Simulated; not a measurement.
Pair distribution function (total) of Si (diamond structure), cell Si64, with the crystal as the starting point [in the run: it stayed crystalline; mean temperature 298 K (target 300 K); density 2.24 g/cm³, volume +4 % from the start crystal's; Γ point only, which a denser mesh shifts by -0.7 GPa in pressure and 0.02 eV/Å in forces], from MD at 298 K. Calculation: PBE (plane waves, PAW). Volume per atom 20.80 Å³, mean pressure -0.4 GPa.

```
r (Å) | g(r)
     1.50 |  0.00
     1.54 |  0.00
     1.58 |  0.00
     1.62 |  0.00
     1.66 |  0.00
     1.70 |  0.00
     1.74 |  0.00
     1.78 |  0.00
     1.82 |  0.00
     1.86 |  0.00
     1.90 |  0.00
     1.94 |  0.00
     1.98 |  0.00
     2.02 |  0.00
     2.06 |  0.00
     2.10 |  0.00
     2.14 |  0.00
     2.18 |  0.00
     2.22 |  0.04
     2.26 | ## 0.62
     2.30 | ########## 2.83
     2.34 | ####################### 6.52
     2.38 | ############################## 8.35
     2.42 | ######################## 6.58
     2.46 | ########### 3.03
     2.50 | ### 0.92
     2.54 | # 0.22
     2.58 |  0.03
     2.62 |  0.00
     2.66 |  0.00
     2.70 |  0.00
     2.74 |  0.00
     2.78 |  0.00
     2.82 |  0.00
     2.86 |  0.00
     2.90 |  0.00
     2.94 |  0.00
     2.98 |  0.00
     3.02 |  0.00
     3.06 |  0.00
     3.10 |  0.00
     3.14 |  0.00
     3.18 |  0.00
     3.22 |  0.00
     3.26 |  0.00
     3.30 |  0.00
     3.34 |  0.00
     3.38 |  0.00
     3.42 |  0.00
     3.46 |  0.00
     3.50 |  0.00
     3.54 |  0.01
     3.58 |  0.02
     3.62 |  0.09
     3.66 | # 0.24
     3.70 | ## 0.68
     3.74 | ##### 1.49
     3.78 | ########## 2.77
     3.82 | ################ 4.33
     3.86 | #################### 5.57
     3.90 | ##################### 5.81
     3.94 | ################## 4.87
     3.98 | ############# 3.51
     4.02 | ####### 1.97
     4.06 | ### 0.92
     4.10 | # 0.38
     4.14 |  0.13
     4.18 |  0.04
     4.22 |  0.03
     4.26 |  0.05
     4.30 | # 0.17
     4.34 | # 0.41
     4.38 | ### 0.81
     4.42 | ###### 1.58
     4.46 | ######## 2.31
     4.50 | ########### 3.10
     4.54 | ############# 3.58
     4.58 | ############# 3.64
     4.62 | ########### 3.04
     4.66 | ######## 2.27
     4.70 | ##### 1.46
     4.74 | ### 0.83
     4.78 | # 0.38
     4.82 | # 0.16
     4.86 |  0.04
     4.90 |  0.01
     4.94 |  0.00
     4.98 |  0.00
     5.02 |  0.00
     5.06 |  0.00
```

Question: State where the first shell ends and the number of neighbours in it.

Answer: g is nil from 2.7 to 3.5 Å, so any cut there serves; 4.0 neighbours in the shell, from n = 4πρ∫r²g(r)dr.
